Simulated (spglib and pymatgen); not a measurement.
**Cs₃Sb₂I₉ structure problem**

Space group P6₃/mmc (No. 194); a = b = 8.4792 Å, c = 21.3438 Å, α = β = 90.00°, γ = 120.00°

| atom | site | symmetry | x | y | z |
|---|---|---|---|---|---|
| Cs | 4f | 3m. | 0.6667 | 0.3333 | 0.0766 |
| Cs | 2b | -6m2 | 0.0000 | 0.0000 | 0.2500 |
| Sb | 4f | 3m. | 0.3333 | 0.6667 | 0.1566 |
| I | 12k | .m. | 0.1670 | 0.3340 | 0.0830 |
| I | 6h | mm2 | 0.5036 | 0.0072 | 0.2500 |

Primitive lattice vectors (Å):
```
 8.4792   0.0000   0.0000
-4.2396   7.3432   0.0000
 0.0000   0.0000  21.3438
```

Problem. Compute the reciprocal basis b1, b2, b3 (a_i·b_j = 2π δ_ij).

Solution. rows in 1/Å:
```
0.7410  0.4278  0.0000
0.0000  0.8557  0.0000
0.0000  0.0000  0.2944
```

Zone volume 0.1867 Å⁻³.

Problem. Reduce the Γ-centred 3×3×1 Monkhorst–Pack mesh by symmetry and time reversal: how many points are left?

Solution. 3 of 9.

The structure is the DFT-relaxed one (GGA, GGA+U or r2SCAN) of Materials Project entry mp-23029. Analysis: spglib and pymatgen, 0.01 Å.
